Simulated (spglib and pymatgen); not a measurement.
ErFeB$_{4}$: one structure

An unreduced description of a crystal follows.

```
CELL_PARAMETERS angstrom
     11.76764    -4.84811     0.67201
     -4.53858    -4.29335    -2.55656
      8.37811    -6.61339    -3.76720
ATOMIC_POSITIONS crystal
  B  0.10420 0.08554 0.87930
  B  0.48924 0.08554 0.33570
  B  0.85519 0.08554 0.61392
  B  0.32758 0.08554 0.15592
  B  0.68227 0.08554 0.01677
  B  0.60420 0.08554 0.94272
  B  0.35519 0.08554 0.70612
  B  0.24951 0.08554 0.08187
  B  0.44254 0.08554 0.76294
  B  0.82758 0.08554 0.21934
  B  0.98924 0.08554 0.71624
  B  0.18227 0.08554 0.64911
  B  0.74951 0.08554 0.44953
  B  0.07659 0.08554 0.48472
  B  0.94254 0.08554 0.38240
  B  0.57659 0.08554 0.39252
  Er 0.59333 0.58554 0.57220
  Er 0.33845 0.58554 0.52644
  Er 0.83845 0.58554 0.82708
  Er 0.09333 0.58554 0.27156
  Fe 0.83147 0.58554 0.09486
  Fe 0.60031 0.58554 0.82602
  Fe 0.10031 0.58554 0.00378
  Fe 0.33147 0.58554 0.27262
```

Problem. Find the space group, the conventional cell and the occupied Wyckoff positions.

Solution. Orthorhombic, point group mmm, Pearson symbol oP24; the primitive cell holds 24 atoms. Sites, in one of the equivalent choices of origin:

Space group Pbam (No. 55); a = 5.858 Å, b = 11.319 Å, c = 3.355 Å, α = β = γ = 90.00°

```
atom  site  symmetry       x       y       z
----  ----  --------  ------  ------  ------
Er      4g       ..m  0.1274  0.1503  0.0000
Fe      4g       ..m  0.1344  0.4111  0.0000
B       4h       ..m  0.2836  0.3162  0.5000
B       4h       ..m  0.3617  0.4683  0.5000
B       4h       ..m  0.3893  0.0461  0.5000
B       4h       ..m  0.4767  0.1903  0.5000
```

Structure: Materials Project mp-1191434, relaxed with DFT. Analysis: spglib and pymatgen, 0.01 Å.
